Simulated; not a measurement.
composition Si15As, cell Si60As4, brought to this temperature after a much hotter stage [in the run: it was liquid; mean temperature 1884 K (target 1800 K); density 2.56 g/cm³, volume +6 % from the start cell's; mean pressure -0.5 GPa against a target of 0; one k-point, which a denser mesh shifts by 0.0 GPa in pressure and 0.10 eV/Å in forces]. The solute's share, one atom in sixteen, is far above doping levels in devices. Bonds are counted up to As-Si 2.98 Å, Si-Si 3.22 Å.

### Question
What distribution of Si-Si-Si angles does PBE give?

### Answer
mean 99°, standard deviation 32°.
```
angle (°) | p (1/°)
      1.5 |  0.0000
      4.5 |  0.0000
      7.5 |  0.0000
     10.5 |  0.0000
     13.5 |  0.0000
     16.5 |  0.0000
     19.5 |  0.0000
     22.5 |  0.0000
     25.5 |  0.0000
     28.5 |  0.0000
     31.5 |  0.0000
     34.5 |  0.0000
     37.5 |  0.0000
     40.5 | # 0.0003
     43.5 | ###### 0.0021
     46.5 | ################ 0.0057
     49.5 | ######################## 0.0088
     52.5 | ############################ 0.0102
     55.5 | ############################# 0.0104
     58.5 | ########################### 0.0100
     61.5 | ########################## 0.0095
     64.5 | ######################## 0.0088
     67.5 | ####################### 0.0086
     70.5 | ######################## 0.0087
     73.5 | ######################## 0.0088
     76.5 | ######################### 0.0091
     79.5 | ########################## 0.0096
     82.5 | ############################ 0.0101
     85.5 | ############################# 0.0106
     88.5 | ############################ 0.0103
     91.5 | ############################## 0.0108
     94.5 | ############################## 0.0109
     97.5 | ############################# 0.0106
    100.5 | ############################# 0.0107
    103.5 | ############################# 0.0105
    106.5 | ########################### 0.0100
    109.5 | ########################### 0.0097
    112.5 | ########################### 0.0097
    115.5 | ######################### 0.0091
    118.5 | ######################## 0.0088
    121.5 | ###################### 0.0082
    124.5 | ###################### 0.0080
    127.5 | #################### 0.0075
    130.5 | #################### 0.0072
    133.5 | ################### 0.0069
    136.5 | ################## 0.0067
    139.5 | ################# 0.0062
    142.5 | ################ 0.0057
    145.5 | ############### 0.0053
    148.5 | ############# 0.0049
    151.5 | ############ 0.0044
    154.5 | ########### 0.0041
    157.5 | ########## 0.0036
    160.5 | ######### 0.0033
    163.5 | ######## 0.0028
    166.5 | ###### 0.0023
    169.5 | ##### 0.0017
    172.5 | ### 0.0012
    175.5 | ## 0.0008
    178.5 | # 0.0003
```
